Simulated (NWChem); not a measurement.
```csv
,SMILES,formula,geometry optimised at
A,CCOCC,C4H10O,PBE-D3(BJ)/def2-SVP
B,O[Si@@]1(F)OC=C1,C2H3FO2Si,PBE0/def2-SVP
C,[OH][Al]([OH])[Cl],AlH2O2Cl,PBE0/def2-SVP
D,F/C=C(\C)F,C3H4F2,PBE0/def2-SVP
```

Task: Rank by dipole moment, lowest first, as NWChem gives it at LDA (Slater exchange, PW92)/6-31G*. Flexible species stand in one conformer each, which need not be the lowest.

Result: D (0.62 D), A (1.06 D), C (2.26 D), B (3.10 D)
